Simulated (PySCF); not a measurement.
Gas-phase reaction: B₃O₃F₃ + 4 H₂ + 2 O₂ = BF₃.H₂O + 2 B(OH)₃

Energies from PySCF, thermal terms from the rigid-rotor harmonic-oscillator model, ideal gas at 1 bar. † marks an energy on the PBE0/def2-TZVP geometry and frequencies. MP2 freezes the core. Open shells (unrestricted): O₂ (multiplicity 3); the rest are closed-shell singlets. Adducts (BF₃.H₂O) have no counterpoise correction, and HF, PBE, BLYP, B3LYP and PBE0 lack dispersion. BF₃.H₂O: computed as isolated molecules; such fragments, hydroxides, amides, oligomers or adducts are transient or little studied in the gas. MP2 isn't extrapolated to the basis-set limit.

HF/def2-TZVP† gives ΔH°(298 K) = -858 kJ.

Problem. What do PBE/def2-TZVP†, MP2/def2-TZVPP†, LDA/def2-TZVP† give?

Solution. PBE/def2-TZVP†: -919 kJ; MP2/def2-TZVPP†: -1066 kJ; LDA/def2-TZVP†: -1105 kJ. For scale, ΔH°(298 K) is -858 kJ at this level, -993 kJ at ωB97M-V/def2-TZVP†, and runs from -1440 to -792 kJ over the 18 levels computed.
